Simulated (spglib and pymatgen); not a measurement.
# NaNdS2 in R-3m

Space group R-3m, hexagonal axes (No. 166); a = b = 4.1220 Å, c = 19.8469 Å, α = β = 90.00°, γ = 120.00°

```json
[
 {"atom": "Na", "site": "3b", "symmetry": "-3m", "x": "0.0000", "y": "0.0000", "z": "0.5000"},
 {"atom": "Nd", "site": "3a", "symmetry": "-3m", "x": "0.0000", "y": "0.0000", "z": "0.0000"},
 {"atom": "S", "site": "6c", "symmetry": "3m", "x": "0.0000", "y": "0.0000", "z": "0.2546"}
]
```

**Question.** Describe the stacking of atomic layers parallel to (110) and the surface mesh of an ideal cut.

**Answer.** Surface mesh 7.031 Å × 7.139 Å, angle 109.8°, area 47.23 Å². The stacking repeats (up to a lateral shift) every 2.061 Å. Layers (atoms within 0.1 Å grouped), per mesh:

```tsv
layer	height (Å)	atoms	gap to next (Å)
1	0.00	Na Nd S2	2.06
```

Structure: Materials Project mp-999470, relaxed with DFT. Analysis: spglib and pymatgen, 0.01 Å.
